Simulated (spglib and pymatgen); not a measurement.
# DyAlPd: one structure

The cell below is in an arbitrary setting: basis, origin, orientation and order of atoms are not standard.

```
CELL_PARAMETERS angstrom
      6.88390     4.42942     0.00000
     -6.88390     0.00000     0.00000
      6.88390     0.00000     7.73064
ATOMIC_POSITIONS crystal
  Al 0.02987 0.29923 0.58329
  Al 0.52987 0.63777 0.70625
  Al 0.52987 0.51481 0.08329
  Al 0.02987 0.42219 0.20625
  Dy 0.02987 0.93110 0.82370
  Dy 0.52987 0.00590 0.46584
  Dy 0.52987 0.36376 0.32370
  Dy 0.02987 0.57324 0.96584
  Pd 0.52987 0.82622 0.02487
  Pd 0.52987 0.06602 0.76467
  Pd 0.02987 0.11078 0.26467
  Pd 0.02987 0.87098 0.52487
```

### Question
Determine the space group and list the independent atoms.

### Answer
Orthorhombic, point group mmm, Pearson symbol oP12; the primitive cell holds 12 atoms. Sites, in one of the equivalent choices of origin:

Space group Pnma (No. 62); a = 6.884 Å, b = 4.429 Å, c = 7.731 Å, α = β = γ = 90.00°

```
atom  site  symmetry       x       y       z
----  ----  --------  ------  ------  ------
Dy      4c       .m.  0.0337  0.2500  0.3211
Al      4c       .m.  0.1422  0.2500  0.9385
Pd      4c       .m.  0.2276  0.7500  0.1199
```

Structure: Materials Project mp-1103382, relaxed with DFT. Worked out with spglib and pymatgen to 0.01 Å.
